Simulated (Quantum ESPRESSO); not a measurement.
Electric field gradients in BaO (changed cell)

```
CELL_PARAMETERS angstrom
      4.36116     0.00000     0.00000
     -2.18058     3.77688     0.00000
      0.00000     0.00000     6.60558
ATOMIC_POSITIONS crystal
  Ba 0.66667 0.33333 0.49603
  Ba 0.33333 0.66667 0.99603
  O  0.66667 0.33333 0.88503
  O  0.33333 0.66667 0.38503
```
The cell was made here from a computed Materials Project entry: Ba1 and its equivalents moved by 0.04 Å along (0.00, 0.00, 1.00), space group kept. The parent is BaO in P6₃mc; whether this form has been observed was not checked. Stability against distortions was not tested.

Principal values are ordered |Vxx| ≤ |Vyy| ≤ |Vzz|, η = (Vxx − Vyy)/Vzz, and C_Q = eQVzz/h is given by its size. Cores are frozen. Ba had no test against all-electron runs. Spin–orbit coupling is left out, a limit on Ba. Static lattice: thermal averaging is not included.

Quadrupole moments taken as inputs (sizes, barn, from the tables of PySCF and pymatgen): ¹³⁷Ba 0.245, ¹⁷O 0.0256.

What do the calculations give at each independent site (field gradients by PBE PAW (JTH datasets; density from pw.x of a modified build of Quantum ESPRESSO, gradients reconstructed from it by a script), 22.5 Ha, k-mesh 6×6×4 through Γ)?


```json
[
 {"site": "Ba (atoms 1, 2)", "site symmetry": "3m", "Vzz (a.u.)": "0.216", "η_Q": "0.00", "∣C_Q∣ (MHz)": "12.4 (¹³⁷Ba)"},
 {"site": "O (atoms 3, 4)", "site symmetry": "3m", "Vzz (a.u.)": "under 0.02", "η_Q": "–", "∣C_Q∣ (MHz)": "under 0.12 (¹⁷O)"}
]
```
